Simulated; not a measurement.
Consider the energy change on adding N to slab B from N2 (gas). Reaction: cell B + 1/2 N2 (gas) → cell A. Negative: the products are lower in energy.

Cell A: a slab of TiN (rock salt, Fm-3m) cut along (100), 11 atoms, square cell of 3.00 Å (9.0 Å²), symmetry P4mm, 9.7 Å thick under 16 Å of vacuum, in-plane vectors held at the crystal's; planes from bottom to top: TiN × 5 | N, its two faces unlike (dipole correction applied); added, foreign or displaced atoms, above the top plane: N bound to 1 N at 1.38 Å; partly filled levels (a metallic host or states in the gap) with PBE; against B it holds N more, on a cell with two atoms a plane; spin state with PBE: run without spin, k-point mesh 10×10×1.
```yaml
crystal:
  lattice:
    - [3.00310, 0.00000, 0.00000]
    - [0.00000, 3.00310, 0.00000]
    - [0.00000, 0.00000, 25.59588]
  atoms:
    - { symbol: Ti, position: [0.00000, 0.00000, 0.31686] }
    - { symbol: N, position: [0.50000, 0.50000, 0.30957] }
    - { symbol: N, position: [0.00000, 0.00000, 0.39363] }
    - { symbol: Ti, position: [0.50000, 0.50000, 0.39620] }
    - { symbol: Ti, position: [0.00000, 0.00000, 0.47552] }
    - { symbol: N, position: [0.50000, 0.50000, 0.47893] }
    - { symbol: N, position: [0.00000, 0.00000, 0.56102] }
    - { symbol: Ti, position: [0.50000, 0.50000, 0.56018] }
    - { symbol: Ti, position: [0.00000, 0.00000, 0.65358] }
    - { symbol: N, position: [0.50000, 0.50000, 0.63650] }
    - { symbol: N, position: [0.50000, 0.50000, 0.69023] }
```

Cell B: a slab of TiN (rock salt, Fm-3m) cut along (100), 10 atoms, square cell of 3.00 Å (9.0 Å²), symmetry P4/mmm, 8.6 Å thick under 16 Å of vacuum, in-plane vectors held at the crystal's; planes from bottom to top: TiN × 5; all atoms within 0.5 Å of the crystal's sites, so no reconstruction; partly filled levels (a metallic host or states in the gap) with PBE; spin state with PBE: no moments, k-point mesh 10×10×1.
```
CELL_PARAMETERS angstrom
      3.00310     0.00000     0.00000
      0.00000     3.00310     0.00000
      0.00000     0.00000    24.49406
ATOMIC_POSITIONS crystal
  Ti 0.00000 0.00000 0.33130
  N  0.50000 0.50000 0.32399
  N  0.00000 0.00000 0.41328
  Ti 0.50000 0.50000 0.41310
  Ti 0.00000 0.00000 0.50000
  N  0.50000 0.50000 0.50000
  N  0.00000 0.00000 0.58672
  Ti 0.50000 0.50000 0.58690
  Ti 0.00000 0.00000 0.66870
  N  0.50000 0.50000 0.67601
```

Reference: an isolated N2 molecule (singlet) in a box of 11 × 11 × 13 Å.

Computed with an electronic-structure code (plane waves, PAW), the program's default PAW set, cutoff 420 eV, 500 eV for r2SCAN. The structures are at rest with PBE, within the held lattices; other levels are single points on them. Neutral cells; Fermi-Dirac smearing of at most 0.05 eV in the solids, energies taken to zero width. The lattices are those relaxed with PBE, so at other levels the solids can be strained, which adds to the spread. A dispersion term (D3(BJ), or D4 for r2SCAN) was computed beside these levels and is taken off wherever the name lacks it. Nuclei at rest; no vibrational terms. The structures are the rest points that the relaxations reached, not proven lowest. Values are for these cell sizes. Cell A has symmetry P4mm and got no random move, so less symmetric positions, which may lie lower, weren't tried.

Problem. What is the computed value (r2SCAN)?

Solution. 1.65 eV, for cell B + 1/2 N2 (gas) → cell A.

Problem. How does the value move with the functional?

Solution. 
| Method | value (eV) | less r2SCAN |
|---|---|---|
| PBE | 1.78 | 0.13 |

The levels span 0.13 eV, from r2SCAN (1.65) to PBE (1.78).

The program is a code for electronic structure.
